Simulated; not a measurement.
# armchair graphene nanoribbon (N = 6, H edges): bands by functional and under strain, part 2 of 2

Aim: is the armchair graphene nanoribbon (N = 6, H edges) a metal or a semiconductor?

DFT PBE, plane waves, PAW; relaxation of a wire's period (the session's first sound run).

So far, band gap (eV): step 3 (bands of the perfect wire, PBE) 1.11; step 5 (another level of theory, level PBEsol, cutoff 420 eV, PBEsol PBE) 1.11; step 6 (another level of theory, level r2SCAN, cutoff 500 eV, r2SCAN PBE) 1.20; step 7 (levels at the same atoms, level HSE06, cutoff 420 eV, HSE06 PBE) 1.51; step 9 (At a strained period, period over the relaxed period 0.94, k-mesh 1×1×15, PBE) 0.522.

### Step 10. At a strained period, period over the relaxed period 1.1, k-mesh 1×1×13

The period is set to 1.1 times the relaxed one and the atoms relax within it: strain changes bond lengths and angles, which shifts the bands against each other. Against the first PBE run of this kind, the mesh along the wire has 13 points against 19.

The cell differs from the one that the last finished run ended in (c 4.053 → 4.743 Å).

input.yaml reads:

```yaml
crystal:
  lattice:
    - [15.002, 0.0, 0.0]
    - [0.0, 7.0, 0.0]
    - [0.0, 0.0, 4.7429983427]
  atoms:
    - { symbol: C, position: [0.296865116, 0.5, 0.007077214] }
    - { symbol: C, position: [0.45861697, 0.5, 0.000435024] }
    - { symbol: C, position: [0.623195481, 0.5, 0.998311198] }
    - { symbol: C, position: [0.296865116, 0.5, 0.32625612] }
    - { symbol: C, position: [0.45861697, 0.5, 0.33289831] }
    - { symbol: C, position: [0.623195481, 0.5, 0.335022136] }
    - { symbol: H, position: [0.767085668, 0.5, 0.38817796] }
    - { symbol: H, position: [0.232914332, 0.5, 0.445155373] }
    - { symbol: C, position: [0.376804519, 0.5, 0.498311198] }
    - { symbol: C, position: [0.54138303, 0.5, 0.500435024] }
    - { symbol: C, position: [0.703134884, 0.5, 0.507077214] }
    - { symbol: C, position: [0.376804519, 0.5, 0.835022136] }
    - { symbol: C, position: [0.54138303, 0.5, 0.83289831] }
    - { symbol: C, position: [0.703134884, 0.5, 0.82625612] }
    - { symbol: H, position: [0.232914332, 0.5, 0.88817796] }
    - { symbol: H, position: [0.767085668, 0.5, 0.945155373] }
kpoints:
  mp_grid: { grid: [1, 1, 13] }
  band_path: { path: ["Γ", Z], npoints: 50 }
scf:
  occupations: { method: fermi_dirac, width: 0.05 }
hamiltonian:
  xc: pbe
relax:
  max_steps: 40
  f_tol: 0.02
output:
  stress: true
```

Launch:

```console
> dft run input.yaml --threads 8 --pin off --max-ram 16384MiB --backend cpu --events-out ev --progress --plain --runs-dir out
```

Wall time 9.3 s (8 threads of Arm Neoverse V2, shared host); peak memory 1.4 GiB; 69 s of CPU time.

The steps of the relaxation:

```tsv
step	energy less that of the first step (eV)	largest force component (eV/Å)
1	0.0000	1.6498
2	-0.4365	0.7129
3	-0.4827	0.1202
4	-0.4838	0.0611
5	-0.4840	0.0094
```

Forces are held to the 8 operations that the run works with; a distortion that breaks them can't arise in this run.

The atoms that moved most (Å):

```tsv
atom	dx	dy	dz	length
H7	-0.027	0.000	0.151	0.153
H15	0.027	0.000	0.151	0.153
H8	0.027	0.000	-0.151	0.153
H16	-0.027	0.000	-0.151	0.153
C4	0.059	0.000	-0.045	0.074
C14	-0.059	0.000	-0.045	0.074
C11	-0.059	0.000	0.045	0.074
C1	0.059	0.000	0.045	0.074
```

The relaxed structure:

```xyz
16
Lattice="15.0020 0.0000 0.0000 0.0000 7.0000 0.0000 0.0000 0.0000 4.7430" Properties=species:S:1:pos:R:3
C     4.5125    3.5000    0.0789
C     6.8866    3.5000   -0.0011
C     9.3350    3.5000    4.7286
C     4.5125    3.5000    1.5021
C     6.8866    3.5000    1.5821
C     9.3350    3.5000    1.5954
H    11.4810    3.5000    1.9920
H     3.5210    3.5000    1.9605
C     5.6670    3.5000    2.3571
C     8.1154    3.5000    2.3704
C    10.4895    3.5000    2.4504
C     5.6670    3.5000    3.9669
C     8.1154    3.5000    3.9536
C    10.4895    3.5000    3.8736
H     3.5210    3.5000    4.3635
H    11.4810    3.5000    4.3320
```

Numbers from this step:

| Property | Result |
| --- | --- |
| band gap | 1.933 eV |

The gap is 1.93 eV, against 1.11 eV under PBE at the relaxed period.

### Step 11. A repeat with changed settings: kpoints.mp_grid.shift = [0.0, 0.0, 0.5]

This step: DFT LDA, plane waves, PAW; bands of a perfect wire at the PBE geometry; changed: kpoints.mp_grid.shift = [0.0, 0.0, 0.5].

The atoms of the band run (LDA) are kept and the input is varied, to see whether the result depends on it.

Edit input.yaml of step 10 so:

```diff
@@ -4,3 +4,3 @@
     - [0.0, 7.0, 0.0]
-    - [0.0, 0.0, 4.7429983427]
+    - [0.0, 0.0, 4.3118166752]
   atoms:
@@ -23,3 +23,3 @@
 kpoints:
-  mp_grid: { grid: [1, 1, 13] }
+  mp_grid: { grid: [1, 1, 14], shift: [0.0, 0.0, 0.5] }
   band_path: { path: ["Γ", Z], npoints: 50 }
@@ -28,7 +28,2 @@
 hamiltonian:
-  xc: pbe
-relax:
-  max_steps: 40
-  f_tol: 0.02
-output:
-  stress: true
+  xc: lda
```

The job ended after 5.5 s (8 threads; peak memory 1.2 GiB; 42 s of CPU time).

This step gave:

* band gap: 1.099 eV

It took 5.5 s against 5.6 s for the run it varies.

The band gap stays within 0.2 % plus 0.001 of the run it varies.

### Step 12. A repeat with changed settings

This step: DFT revPBE, plane waves, PAW; bands of a perfect wire at the PBE geometry; changed: hamiltonian.xc = "revpbe", scf.lower_state_search = "off", accuracy = "low".

Edit input.yaml of step 11 so:

```diff
@@ -23,3 +23,3 @@
 kpoints:
-  mp_grid: { grid: [1, 1, 14], shift: [0.0, 0.0, 0.5] }
+  mp_grid: { grid: [1, 1, 14] }
   band_path: { path: ["Γ", Z], npoints: 50 }
@@ -27,3 +27,5 @@
   occupations: { method: fermi_dirac, width: 0.05 }
+  lower_state_search: "off"
 hamiltonian:
-  xc: lda
+  xc: revpbe
+accuracy: low
```

Wall time 5.8 s (8 threads); peak memory 1.2 GiB; 43 s of CPU time.

Residual by cycle:

cycle, log10 residual and a bar from the least value:
```
        1       -1.0 ##############################
        2       -1.5 ###########################
        3       -2.4 #######################
        4       -3.4 ##################
        5       -4.7 ############
        6       -5.8 #######
        7       -7.3
```

The run finished with changed settings (hamiltonian.xc = "revpbe", scf.lower_state_search = "off" and accuracy = "low"); it serves as a test.

### Step 13. Outcome

```yaml
cell_length_pbe: 4.312 Å
conductance_pbe: 9.0e-10 G₀
gap_pbe: 1.11 eV
gap_lda: 1.10 eV
gap_pbesol: 1.11 eV
gap_r2scan: 1.20 eV
gap_hse06: 1.51 eV
gap_period_scaled_by_0p94: 0.522 eV
gap_period_scaled_by_1p1: 1.93 eV
```

Under PBE the cell's length is 4.31 Å, and a gap of 1.11 eV makes it a semiconductor. At the relaxed period the wire is gapped under every functional, from 1.10 eV (LDA) to 1.51 eV (HSE06). Weak screening in one dimension makes quasiparticle gaps larger than the semilocal gaps, as a rule. Strain matters: under PBE the gap goes from 1.11 eV to 0.522 eV at 0.94 times the period and 1.93 eV at 1.1 times the period. Transport is coherent and elastic here: the atoms are frozen, so scattering by vibrations plays no part. A hybrid's gap is read on a coarse mesh, without a band path.

[Logs are printed without paths, hosts, clocks, repeated set-up lines and the standing remarks that a program may print on its own settings, such as how far it seeks lower states.]

[Hosts, paths, dates, database ids (printed as entryN), source tags and the programs' standing remarks are cut or masked in the printed files.]
